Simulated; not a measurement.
# Stack of F-AlN-H chair under Zr2NO2 MXene, unshifted in a perpendicular field, part 2 of 3

Wanted: the out-of-plane response of the stack of F-AlN-H chair under Zr2NO2 MXene, unshifted. A positive field points along +c.

Plane-wave DFT, PBE-D3(BJ), built-in PAW (the session's first sound run).

So far. Step 2 (Relaxation): The lattice constant a goes from 3.193 to 3.224 Å.

## 3. Single point, field 0

A sawtooth potential applies the field, turning back in the middle of the vacuum. With the dipole correction the typed value is the field outside the slab. The induced dipole is small, so the SCF threshold is tight.

The cell differs from the one that the last finished run ended in (c 46.329 → 28.824 Å).

input.yaml

```yaml
crystal:
  lattice:
    - [3.22412022, 0.0, 0.0]
    - [-1.61206011, 2.7921700154, 0.0]
    - [0.0, 0.0, 28.824352759]
  atoms:
    - { symbol: H, position: [0.6666666667, 0.3333333333, 0.3122359789] }
    - { symbol: "N", position: [0.6666666667, 0.3333333333, 0.3479899573] }
    - { symbol: Al, position: [0.3333333333, 0.6666666667, 0.3690504996] }
    - { symbol: F, position: [0.3333333333, 0.6666666667, 0.4262737355] }
    - { symbol: O, position: [0.3333333333, 0.6666666667, 0.5261338151] }
    - { symbol: Zr, position: [0.6666666667, 0.3333333333, 0.5590629318] }
    - { symbol: "N", position: [0.0, 0.0, 0.6063874775] }
    - { symbol: Zr, position: [0.3333333333, 0.6666666667, 0.653431379] }
    - { symbol: O, position: [0.6666666667, 0.3333333333, 0.6877640211] }
kpoints:
  mp_grid: { grid: [18, 18, 1] }
  band_path:
    path: [[0, 0, 0], [0.5, 0, 0], [0.33333333, 0.33333333, 0], [0, 0, 0]]
    npoints: 16
hamiltonian:
  xc: pbe
  dispersion: d3bj
scf:
  occupations: { method: fermi_dirac, width: 0.05 }
  convergence: { dr2_threshold: 1.0e-10 }
efield:
  axis: 3
  dipole_correction: true
  ramp_position: 0.97
  ramp_width: 0.06
  amplitude: 0
output:
  dos: { projected: true, e_range: [-6, 5] }
  bader: true
  write_potential: true
  write_density: true
  volumetric_format: npy
  elf: true
```

On the command line:

```sh
dft run input.yaml --threads 2 --pin off --max-ram 3072MiB --backend cpu --events-out ev --progress --plain --runs-dir out
```

Numbers of over 12 decimals in the logs are rounded to 6 here.

Log:

```text
[...]
Crystal: 9 atoms, lattice volume = 259.485 Å³
Basis set: ecut = 420 eV, 5173 PW (Γ)
Bands: 38, of which v1, the nominal top of the filled ones, is band 29 counted from 1 (28 counted from 0)
Symmetry: 6 space group operations
[...]
k-points: 37 of 324 (time reversal used)
[...]
SCF iter   1: F=—  HF=-11645.154807 eV  |F-HF|=—  |Δ(HF+E_count)|=         —  Δρ=3.56e-3  dr2=4.17e-1  ethr=1.77e-3  p=-0.102 e·Å  D=-7.08e-2 V/Å  ΔV_dip=2.04 eV  dr2_dipole=1.99e-1  V_vac-E_F(+/−)=5.01/2.97 eV  ⟨swp⟩=9.4  Hψ=7416  notcnv=0  defer=7
efield: sawtooth ramp at fractional position 0.9700 (set: `efield.ramp_position`, or a place that a band, a saddle search or an elastic batch's reference lends), width 0.0600; the density the first Hamiltonian is built on has a dipole p = -0.102 e·Å; the dipole correction subtracts the counter field D = -7.08e-2 V/Å, which shifts the + side's vacuum level by +2.04 eV against the − side's; the planar-averaged density in the ramp window peaks in size at 3.9e-6 e/Å³
[...]
SCF iter   2: F=—  HF=-11654.944421 eV  |F-HF|=—  |Δ(HF+E_count)|=    9.79e0  Δρ=6.36e-2  dr2=5.69e2  ethr=7.31e-4  p=-0.594 e·Å  D=-4.14e-1 V/Å  ΔV_dip=11.93 eV  dr2_dipole=5.57e2  V_vac-E_F(+/−)=8.67/-3.26 eV  ⟨swp⟩=11.5  Hψ=6321  notcnv=0  defer=125  recentre
[...]
SCF iter  21: F=-11645.029879 eV  HF=-11645.029879 eV  |F-HF|=1.31e-10  |Δ(HF+E_count)|=  2.55e-11  Δρ=2.16e-7  dr2=8.64e-11  ethr=1.00e-12  p=-0.143 e·Å  D=-1.00e-1 V/Å  ΔV_dip=2.88 eV  dr2_dipole=1.76e-15  V_vac-E_F(+/−)=4.80/1.92 eV  ⟨swp⟩=16.3  Hψ=5181  notcnv=0
SCF 1 converged in 21 iterations: F = -11645.029879 eV  dr2 = 8.64e-11
[...]
NSCF: frozen V_eff on 49 k-points
efield: sawtooth ramp at fractional position 0.9700 (kept from the solve that this one continues, or follows in the run), width 0.0600; the density the first Hamiltonian is built on has a dipole p = -0.143 e·Å; the dipole correction subtracts the counter field D = -1.00e-1 V/Å, which shifts the + side's vacuum level by +2.88 eV against the − side's; the planar-averaged density in the ramp window peaks in size at 5.9e-6 e/Å³
[...]
SCF converged after 21 iterations
Free energy (F): -11645.029879 eV
[...]
Internal energy: -11645.011932 eV  (E = F + TS)
E sigma→0 (E₀):  -11645.020906 eV
Entropy (-TS):   -0.017947 eV (-1.994 meV/atom)
Fermi energy:    2.284432 eV
Dipole field:    D = -0.099976 V/Å  (p = -0.143366 e·Å, saw-weighted, corrected)
Work function:   Φ+ = 4.8037 eV   Φ− = 1.9219 eV
Levels:          The Fermi level and band energies are counted from a zero that moves with the ramp; work functions are not
[...]
--- Band table (eV; the first three rows and the last of 37) ---
  k-point 0: bands = [... 25 lower, -1.2268, -0.7646, -0.7646, 2.0316, 2.8103, 2.8103, 3.1059, 3.7038, ... 5 higher]
  k-point 1: bands = [... 25 lower, -1.1614, -0.9459, -0.8375, 2.1271, 2.7995, 2.9147, 3.0826, 3.7954, ... 5 higher]
  k-point 2: bands = [... 25 lower, -1.4272, -1.0194, -1.0073, 2.3728, 2.5993, 3.1831, 3.2203, 4.0459, ... 5 higher]
  k-point 36: bands = [... 25 lower, -2.2820, -1.8719, -1.7613, 3.1751, 3.8768, 3.8855, 4.8267, 5.3290, ... 5 higher]
--- Bader charges: 9 sites ---
  site symbol  charge [e]  shift [e]
     0      H      0.2970     0.0040
     1      N     -1.9692     0.0035
     2     Al      2.4577     0.0017
     3      F     -0.8500     0.0012
     4      O     -1.2471     0.0005
     5     Zr      2.2460     0.0000
     6      N     -1.8771     0.0010
     7     Zr      2.2183     0.0002
     8      O     -1.2756     0.0003
  estimated error of the sums over rays = 6.4e-4 e
```

The job ended after 69 s (2 threads of Intel Xeon 6975P-C (Granite Rapids), shared host; peak memory 0.78 GiB).

In the SCF lines HF is the Harris–Foulkes energy and dr2 the Hartree energy of the density residual, in eV; the loop may stop once dr2 is under the threshold and the program's other checks hold. Hψ counts applications of the Hamiltonian.

This step gave:

* energy at zero smearing: -11645.0209 eV
* work function, upper face: 4.804 eV
* work function, lower face: 1.922 eV
* dipole along the normal: -0.1434 e·Å
* step between the vacuum levels: 2.882 eV

Running mean over a fixed 2.7 Å (it still follows the layers) of the planar mean; the ramp of the sawtooth is left out. Electron's electrostatic potential energy less the Fermi level against z:

```tsv
z (Å)	electron's electrostatic potential energy less the Fermi level (eV)
3.5	1.92
4.0	1.91
4.5	1.90
5.0	1.88
5.5	1.85
6.0	1.80
6.5	1.70
7.0	1.53
7.5	1.14
8.0	0.462
8.5	-0.878
9.0	-3.36
9.5	-5.13
10.0	-6.15
10.5	-5.99
11.0	-5.77
11.5	-3.72
12.0	-0.741
12.5	1.48
13.0	2.76
13.5	2.94
14.0	1.58
14.5	-1.95
15.0	-6.43
15.5	-9.66
16.0	-11.7
16.5	-12.4
17.0	-11.9
17.5	-11.8
18.0	-11.9
18.5	-12.3
19.0	-11.5
19.5	-9.50
20.0	-6.21
20.5	-1.93
21.0	1.56
21.5	3.85
22.0	4.66
22.5	4.78
23.0	4.80
23.5	4.80
24.0	4.80
24.5	4.80
25.0	4.80
25.5	4.80
```

The density of states has structure finer than the step of the table below, so its rows give means over 0.25 eV, whole bins alone (the curve runs from -6 to 1.99 eV). Peaks (eV: height): -5.720: 20.3, -5.310: 15.4, -5.010: 12.7, -4.620: 15.6, -4.480: 21.0, -4.350: 13.0, 1.860: 14.6.

Density of states against energy, zero at the Fermi level; means over each step:

```tsv
energy (eV)	density of states (states/eV a cell)
-5.75	11.2
-5.50	10.0
-5.25	10.1
-5.00	8.81
-4.75	7.17
-4.50	10.5
-4.25	8.89
-4.00	5.10
-3.75	6.74
-3.50	2.02
-3.25	2.06
-3.00	0.0896
-2.75	0
-2.50	0
-2.25	0
-2.00	0
-1.75	0
-1.50	0
-1.25	0
-1.00	0
-0.75	0
-0.50	1.04
-0.25	1.82
0.00	2.56
0.25	1.85
0.50	1.53
0.75	1.70
1.00	1.66
1.25	2.01
1.50	2.71
1.75	4.07
```

Projected DOS per atom over height of the atomic layer and energy from the Fermi level. Layers: H N Al F O Zr N Zr O from below.

Ten even steps from '0' (0.00 states/eV) to '9' (3.50 states/eV), each cell a mean:
```
000003030
000002020
000001010
000001010
000001010
000002020
000001010
000000000
000000000
000000000
000000000
000000000
000000000
000000000
000010201
000030503
010030302
030851214
020830005
040931113
030453435
020653335
```
Columns: height of the atomic layer (Å) from 9 to 19.8 (not evenly spaced); rows upwards: energy from the Fermi level (eV) from -5.96 to 1.96.

Electronic bands along the path, in eV, zero at the Fermi level:

```tsv
point	band 26	band 27	band 28	band 29	band 30	band 31	band 32	band 33
Γ	-3.51	-3.05	-3.05	-0.25	0.53	0.53	0.82	1.42
halfway	-4.22	-3.75	-3.44	-0.24	1.06	1.55	1.75	2.49
M	-4.34	-3.67	-3.66	-0.56	1.85	2.48	2.82	3.15
halfway	-4.46	-4.17	-3.66	0.11	1.94	2.18	2.46	3.22
K	-4.57	-4.16	-4.05	0.89	1.59	1.60	2.54	3.04
halfway	-4.29	-4.15	-3.47	0.15	1.01	1.44	2.18	2.55
Γ	-3.51	-3.05	-3.05	-0.25	0.53	0.53	0.82	1.42
```

Electrostatic potential energy in the ca plane at fractional y = 0.333, with atoms of H and N and Zr and O within 0.2 Å of it. With pseudopotentials it is smooth inside the atoms' cores, unlike the true potential.

Ten even steps from '0' (-54 eV) to '9' (8 eV), each cell a mean:
```
99999999999999999999888778899999999998643468
99999999999999999998665126999999999987400047
99999999999999999998322005899999999987200027
99999999999999999998765237899999999987400047
99999999999999999999998878899999999998754578
99999999999999999999999887789999999999887888
99999999999999999999998877789999999999888888
99999999999999999999999887889999999999877788
```
Columns run along c (16.0 Å, from fractional 0.05 to 0.61 of the cell; values clipped at the 3rd and 97th percentile), rows up along a (3.2 Å). Atoms in or near the plane, at fractional coordinates: H at (0.31, 0.67), N at (0.35, 0.67), Zr at (0.56, 0.67).

Valence density in the ca plane at fractional y = 0.333, with atoms of H and N and Zr and O within 0.2 Å of it. It is the smooth field of the valence electrons, not physical close to the nuclei.

Ten steps, logarithmic in the rise over the least value, from '0' (0.0 e/Å³) to '9' (6.6 e/Å³), each cell a mean:
```
00000000123555421111000012356654332334554210
00000001356787521000000001478885322236897410
00000001467888531000000002588886322247998520
00000001346787521000000002478875322236887410
00000000123455321111000012356653333334554200
00000000011233222232100013443333444444322100
00000000001222222333100023443234444554321000
00000000012233222232100013333333443444322100
```
Columns run along c (16.0 Å, from fractional 0.20 to 0.75 of the cell), rows up along a (3.2 Å). Atoms in or near the plane, at fractional coordinates: H at (0.31, 0.67), N at (0.35, 0.67), Zr at (0.56, 0.67), O at (0.69, 0.67).

ELF in the ca plane at fractional y = 0.333, with atoms of H and N and Zr and O within 0.2 Å of it. It is the smooth field of the valence electrons, not physical close to the nuclei.

Ten even steps from '0' (0.00) to '9' (0.99), each cell a mean:
```
55688730011100001124652232101467642000000000
98757851000000000157676211115777864100000000
99724751000000000276257211126745874100000000
98767851000000000157676211114777863100000000
44678730122100012223552232111367642000000000
01345411345310024542112553122112210000000000
00122102456410025663113664234200000000000000
11356411344310024532112453122112210000000000
```
Columns run along c (16.0 Å, from fractional 0.31 to 0.86 of the cell), rows up along a (3.2 Å). Atoms in or near the plane, at fractional coordinates: H at (0.31, 0.67), N at (0.35, 0.67), Zr at (0.56, 0.67), O at (0.69, 0.67).

The work function of the upper face is 4.80 eV.

## 4. Atoms held, field 0.05 V/Å

Changes to input.yaml since step 3:

```diff
@@ -31,6 +31,4 @@
   ramp_width: 0.06
-  amplitude: 0
+  amplitude: 0.05
 output:
-  dos: { projected: true, e_range: [-6, 5] }
-  bader: true
   write_potential: true
@@ -38,2 +36 @@
   volumetric_format: npy
-  elf: true
```

Log:

```text
[...]
Crystal: 9 atoms, lattice volume = 259.485 Å³
Basis set: ecut = 420 eV, 5173 PW (Γ)
Bands: 38, of which v1, the nominal top of the filled ones, is band 29 counted from 1 (28 counted from 0)
Symmetry: 6 space group operations
[...]
k-points: 37 of 324 (time reversal used)
[...]
k-point 0: bands = [... 25 lower, -1.2607, -0.8008, -0.8008, 1.9885, 2.7734, 2.7734, 3.0694, 3.5776, ... 5 higher]
  k-point 1: bands = [... 25 lower, -1.1955, -0.9820, -0.8737, 2.0827, 2.7627, 2.8778, 3.0460, 3.6663, ... 5 higher]
  k-point 2: bands = [... 25 lower, -1.4633, -1.0557, -1.0417, 2.3257, 2.5627, 3.1463, 3.1838, 3.9094, ... 5 higher]
  k-point 36: bands = [... 25 lower, -2.3140, -1.9044, -1.7965, 3.1386, 3.8396, 3.8508, 4.7905, 5.2934, ... 5 higher]
[key lines of the parts left out:]
SCF converged after 38 iterations
Free energy (F): -11645.023614 eV
Fermi energy:    2.246840 eV
Dipole field:    D = -0.074715 V/Å  (p = -0.107141 e·Å, saw-weighted, corrected)
```

Elapsed: 57 s, on 2 threads; peak memory 0.76 GiB.

The dipole is -0.107 e·Å, 0.0362 e·Å from its value without field.

## 5. Single point, field -0.05 V/Å

Changes to input.yaml since step 4:

```diff
@@ -31,3 +31,3 @@
   ramp_width: 0.06
-  amplitude: 0.05
+  amplitude: -0.05
 output:
```

Log:

```text
[...]
Crystal: 9 atoms, lattice volume = 259.485 Å³
Basis set: ecut = 420 eV, 5173 PW (Γ)
Bands: 38, of which v1, the nominal top of the filled ones, is band 29 counted from 1 (28 counted from 0)
Symmetry: 6 space group operations
[...]
k-points: 37 of 324 (time reversal used)
[...]
k-point 0: bands = [... 25 lower, -1.1953, -0.7308, -0.7308, 2.0727, 2.8447, 2.8447, 3.1399, 3.8218, ... 5 higher]
  k-point 1: bands = [... 25 lower, -1.1297, -0.9122, -0.8037, 2.1695, 2.8337, 2.9491, 3.1166, 3.9162, ... 5 higher]
  k-point 2: bands = [... 25 lower, -1.3936, -0.9856, -0.9755, 2.4180, 2.6334, 3.2174, 3.2544, 4.1744, ... 5 higher]
  k-point 36: bands = [... 25 lower, -2.2524, -1.8418, -1.7287, 3.2090, 3.9115, 3.9177, 4.8604, 5.3621, ... 5 higher]
[key lines of the parts left out:]
SCF converged after 24 iterations
Free energy (F): -11645.037942 eV
Fermi energy:    2.319541 eV
Dipole field:    D = -0.124844 V/Å  (p = -0.179027 e·Å, saw-weighted, corrected)
```

The job ended after 38 s (2 threads; peak memory 0.75 GiB).

The dipole is -0.179 e·Å, -0.0357 e·Å from its value without field.

## 6. Single point, field 0.1 V/Å

Changes to input.yaml since step 5:

```diff
@@ -31,3 +31,3 @@
   ramp_width: 0.06
-  amplitude: -0.05
+  amplitude: 0.1
 output:
```

Log:

```text
[...]
Crystal: 9 atoms, lattice volume = 259.485 Å³
Basis set: ecut = 420 eV, 5173 PW (Γ)
Bands: 38, of which v1, the nominal top of the filled ones, is band 29 counted from 1 (28 counted from 0)
Symmetry: 6 space group operations
[...]
k-points: 37 of 324 (time reversal used)
[...]
k-point 0: bands = [... 25 lower, -1.2969, -0.8392, -0.8392, 1.9435, 2.7343, 2.7343, 3.0306, 3.4560, ... 5 higher]
  k-point 1: bands = [... 25 lower, -1.2318, -1.0204, -0.9122, 2.0364, 2.7237, 2.8387, 3.0072, 3.5429, ... 5 higher]
  k-point 2: bands = [... 25 lower, -1.5017, -1.0942, -1.0783, 2.2766, 2.5239, 3.1072, 3.1450, 3.7815, ... 5 higher]
  k-point 36: bands = [... 25 lower, -2.3483, -1.9390, -1.8339, 3.0999, 3.8002, 3.8138, 4.7520, 5.2555, ... 5 higher]
[key lines of the parts left out:]
SCF converged after 30 iterations
Free energy (F): -11645.019167 eV
Fermi energy:    2.206973 eV
Dipole field:    D = -0.049108 V/Å  (p = -0.070422 e·Å, saw-weighted, corrected)
```

It took 45 s on 2 threads; peak memory 0.77 GiB; 88 s of CPU time.

The dipole is -0.0704 e·Å, 0.0729 e·Å from its value without field.

## 7. Single point, field 0.2 V/Å

Changes to input.yaml since step 6:

```diff
@@ -31,3 +31,3 @@
   ramp_width: 0.06
-  amplitude: 0.1
+  amplitude: 0.2
 output:
```

Log:

```text
[...]
Crystal: 9 atoms, lattice volume = 259.485 Å³
Basis set: ecut = 420 eV, 5173 PW (Γ)
Bands: 38, of which v1, the nominal top of the filled ones, is band 29 counted from 1 (28 counted from 0)
Symmetry: 6 space group operations
[...]
k-points: 37 of 324 (time reversal used)
[...]
k-point 0: bands = [... 25 lower, -1.3768, -0.9236, -0.9236, 1.8470, 2.6486, 2.6486, 2.9455, 3.1822, ... 5 higher]
  k-point 1: bands = [... 25 lower, -1.3121, -1.1046, -0.9966, 1.9374, 2.6382, 2.7531, 2.9221, 3.2648, ... 5 higher]
  k-point 2: bands = [... 25 lower, -1.5859, -1.1787, -1.1590, 2.1722, 2.4388, 3.0217, 3.0600, 3.4932, ... 5 higher]
  k-point 36: bands = [... 25 lower, -2.4246, -2.0155, -1.9162, 3.0151, 3.7138, 3.7324, 4.6676, 5.1724, ... 5 higher]
[key lines of the parts left out:]
SCF converged after 40 iterations
Free energy (F): -11645.015874 eV
Fermi energy:    2.119838 eV
Dipole field:    D = 0.003492 V/Å  (p = 0.005007 e·Å, saw-weighted, corrected)
```

Wall time 50 s (2 threads); peak memory 0.74 GiB.

The dipole is 0.00501 e·Å, 0.148 e·Å from its value without field.

## 8. Atoms held, field 0.3 V/Å

Changes to input.yaml since step 7:

```diff
@@ -31,4 +31,6 @@
   ramp_width: 0.06
-  amplitude: 0.2
+  amplitude: 0.3
 output:
+  dos: { projected: true, e_range: [-6, 5] }
+  bader: true
   write_potential: true
@@ -36 +38,2 @@
   volumetric_format: npy
+  elf: true
```

Log:

```text
[...]
Crystal: 9 atoms, lattice volume = 259.485 Å³
Basis set: ecut = 420 eV, 5173 PW (Γ)
Bands: 38, of which v1, the nominal top of the filled ones, is band 29 counted from 1 (28 counted from 0)
Symmetry: 6 space group operations
[...]
k-points: 37 of 324 (time reversal used)
[...]
--- Bader charges: 9 sites ---
  site symbol  charge [e]  shift [e]
     0      H      0.2819     0.0040
     1      N     -1.9705     0.0035
     2     Al      2.4580     0.0017
     3      F     -0.8504     0.0012
     4      O     -1.2463     0.0005
     5     Zr      2.2466     0.0000
     6      N     -1.8766     0.0010
     7     Zr      2.2239     0.0002
     8      O     -1.2667     0.0003
  estimated error of the sums over rays = 6.5e-4 e
[key lines of the parts left out:]
SCF converged after 30 iterations
Free energy (F): -11645.020255 eV
Fermi energy:    2.023129 eV
Dipole field:    D = 0.058056 V/Å  (p = 0.083253 e·Å, saw-weighted, corrected)
```

Run time: 94 s. Hardware: 2 threads; peak memory 0.76 GiB.

The dipole is 0.0833 e·Å, 0.227 e·Å from its value without field.

(Continued in part 3 of 3.)

[Logs are printed without paths, hosts, clocks, repeated set-up lines and the standing remarks that a program may print on its own settings, such as how far it seeks lower states.]

[Hosts, paths, dates, database ids (printed as entryN), source tags and the programs' standing remarks are cut or masked in the printed files.]

[Maps of the electrostatic potential energy from the program leave out the sawtooth potential of an applied field or a dipole correction, so their vacuum need not be flat; planar profiles and work functions include it.]

[The density of states shown here was stored with 400 of the rows of the run's finer table, so its peaks can read low, often by over a quarter, or be missed, and its means over a window can be off by a tenth or more.]
